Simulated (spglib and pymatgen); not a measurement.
Simulated powder pattern, Cu Kα, λ = 1.54184 Å (kinematic, ideal powder, no thermal factors, no anomalous dispersion; the 14 strongest lines at most, above 1 %, up to 2θ = 90°):

```json
[
 {"2θ (°)": "19.26", "I/Imax (%)": "100"},
 {"2θ (°)": "23.80", "I/Imax (%)": "93"},
 {"2θ (°)": "24.03", "I/Imax (%)": "95"},
 {"2θ (°)": "27.90", "I/Imax (%)": "29"},
 {"2θ (°)": "31.27", "I/Imax (%)": "67"},
 {"2θ (°)": "36.73", "I/Imax (%)": "34"},
 {"2θ (°)": "37.14", "I/Imax (%)": "28"},
 {"2θ (°)": "39.87", "I/Imax (%)": "22"},
 {"2θ (°)": "41.66", "I/Imax (%)": "33"},
 {"2θ (°)": "42.35", "I/Imax (%)": "17"},
 {"2θ (°)": "44.64", "I/Imax (%)": "39"},
 {"2θ (°)": "51.52", "I/Imax (%)": "19"},
 {"2θ (°)": "57.06", "I/Imax (%)": "20"},
 {"2θ (°)": "57.65", "I/Imax (%)": "18"}
]
```

Q: Pick the candidate that matches the pattern.
(A) VZn2BiO6, P-1 (No. 2), a = 5.7988 Å, b = 6.9367 Å, c = 7.0321 Å, α = 80.78°, β = 79.05°, γ = 80.81°
(B) BaZnP2O7, P-1 (No. 2), a = 5.3806 Å, b = 7.5943 Å, c = 7.6851 Å, α = 102.73°, β = 93.12°, γ = 94.00°
(C) VZn2P2O9, I4cm (No. 108), a = b = 9.0450 Å, c = 9.2180 Å, α = β = γ = 90.00°
(D) SrV2(P2O7)2, P-1 (No. 2), a = 4.8904 Å, b = 7.1924 Å, c = 8.0672 Å, α = 89.48°, β = 87.14°, γ = 73.99°

A: C, VZn2P2O9, I4cm (No. 108), a = b = 9.0450 Å, c = 9.2180 Å, α = β = γ = 90.00°

Other candidates: BaZnP2O7, DFT-relaxed, Materials Project mp-14345; SrV2(P2O7)2, DFT-relaxed, Materials Project mp-505345; VZn2BiO6, DFT-relaxed, Materials Project mp-1105584.

Coordinates from mp-556898 of the Materials Project (computed, not measured). Worked out with spglib and pymatgen to 0.01 Å.
